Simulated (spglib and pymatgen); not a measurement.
K2HfF6: a form to analyse

An unreduced description of a crystal follows.

```
CELL_PARAMETERS angstrom
     -2.28620     6.09799    -0.32261
     -2.55348     9.76863     5.05989
      1.21385     3.60535    -6.34792
ATOMIC_POSITIONS crystal
  F  0.10476 0.58728 0.65532
  F  0.63932 0.87092 0.15532
  F  0.05936 0.26908 0.65532
  F  0.99024 0.30364 0.15532
  F  0.63932 0.08728 0.15532
  F  0.10476 0.90548 0.65532
  Hf 0.42296 0.58728 0.65532
  K  0.42296 0.75395 0.15532
  K  0.42296 0.42062 0.15532
```

### Question
What is the symmetry of this crystal? Give space group, standard cell and sites.

### Answer
Hexagonal, point group -6m2, Pearson symbol hP9; the primitive cell holds 9 atoms. Sites, in one of the equivalent choices of origin:

Space group P-62m (No. 189); a = 6.520 Å, b = 6.520 Å, c = 3.500 Å, α = 90.00°, β = 90.00°, γ = 120.00°

| atom | site | symmetry | x | y | z |
|---|---|---|---|---|---|
| K | 2d | -6.. | 0.3333 | 0.6667 | 0.5000 |
| Hf | 1a | -62m | 0.0000 | 0.0000 | 0.0000 |
| F | 3g | m2m | 0.7836 | 0.7836 | 0.5000 |
| F | 3f | m2m | 0.3182 | 0.3182 | 0.0000 |

Structure: Materials Project mp-8415, relaxed with DFT. Analysis: spglib and pymatgen, 0.01 Å.
